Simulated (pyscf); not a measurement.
This saddle point was located with ωB97X-D3(BJ)/def2-SVP in PySCF.

```xyz
12

Ta    -0.7181    -0.6591    -0.1654
O      0.7983     0.8204     0.5050
O      0.1340    -2.0706     0.3238
O     -0.2618    -0.1402    -1.9539
O     -2.5360    -1.1907    -0.4483
H      1.6998     0.5595     0.7262
H      0.5051    -0.1900    -2.5283
H     -3.0481    -1.9818    -0.2646
N     -1.1918     0.3877     1.6924
H      0.0590     0.8620     1.3742
H     -1.9769     1.0387     1.7071
H     -1.2718    -0.1982     2.5236
```
Charge 0, spin multiplicity 1.

Surface: singlet, charge 0. Lowest wavenumbers (cm⁻¹): 831i, 62, 123, 174, 197.

Name the species on either side of this saddle.

O=Ta(OH)(OH)–OH + ammonia (NH₃) <-> H₂N–Ta(=O)(OH)–OH + water (H₂O), a four-centre exchange read from left to right: O–Ta, H–N broken and N–Ta, H–O formed. At ωB97M-D3(BJ)/def2-TZVP it lies +0.45 eV from the left side and -0.07 eV from the right (each side as separated species at their lowest minima found). On the reactant side the descent ends in an adduct with a N–Ta contact (not fully relaxed), 0.83 eV under the separated species and 1.18 eV under the saddle at ωB97X-D3(BJ)/def2-TZVP. On the product side the descent ends in an adduct with a O–Ta contact, 0.44 eV under the separated species and 0.29 eV under the saddle at ωB97X-D3(BJ)/def2-TZVP. At ωB97M-D3(BJ) the saddle lies under the separated products, which points to a path from their complex (located at ωB97X-D3(BJ) alone), and parting the products costs more than the saddle. What is counted as formed (N–Ta) is already present as a longer contact in the reactant adduct; forming that adduct is a step of its own. What is counted as broken (O–Ta) persists as a longer contact in the product adduct; parting that adduct is a step of its own. At ωB97X-D3(BJ)/def2-TZVP the barrier from the zero used here is 0.35 eV. This is the saddle that the search found; another between the same sides may lie lower. Elements past Kr carry the def2 core potentials, without spin-orbit coupling.
